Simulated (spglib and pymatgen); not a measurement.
```cif
data_C4B4Mg2
_chemical_formula_sum 'Mg2 B4 C4'
_space_group_name_H-M_alt 'Pnnm'
_space_group_IT_number 58
_space_group_name_Hall '-P 2 2n'
_cell_length_a 4.61477
_cell_length_b 7.17887
_cell_length_c 2.76530
_cell_angle_alpha 90.000
_cell_angle_beta 90.000
_cell_angle_gamma 90.000
loop_
_atom_site_label
_atom_site_type_symbol
_atom_site_symmetry_multiplicity
_atom_site_Wyckoff_symbol
_atom_site_fract_x
_atom_site_fract_y
_atom_site_fract_z
_atom_site_occupancy
Mg1 Mg 2 a 0.00000 0.00000 0.00000 1
B1 B 4 g 0.61655 0.22963 0.00000 1
C1 C 4 g 0.28548 0.27966 0.00000 1
```

Question: Describe the stacking of atomic layers parallel to (110) and the surface mesh of an ideal cut.

Answer: Surface mesh 2.765 Å × 8.534 Å, angle 90.0°, area 23.60 Å². The stacking repeats (up to a lateral shift) every 3.882 Å. Layers (atoms within 0.1 Å grouped), per mesh:

| layer | height (Å) | atoms | gap to next (Å) |
|---|---|---|---|
| 1 | 0.00 | B | 0.60 |
| 2 | 0.60 | C2 Mg2 | 0.60 |
| 3 | 1.19 | B | 0.90 |
| 4 | 2.10 | B | 0.19 |
| 5 | 2.29 | C | 0.51 |
| 6 | 2.79 | C | 0.19 |
| 7 | 2.98 | B | 0.90 |

Structure: Materials Project mp-1079629, relaxed with DFT. (spglib and pymatgen; tolerance 0.01 Å.)
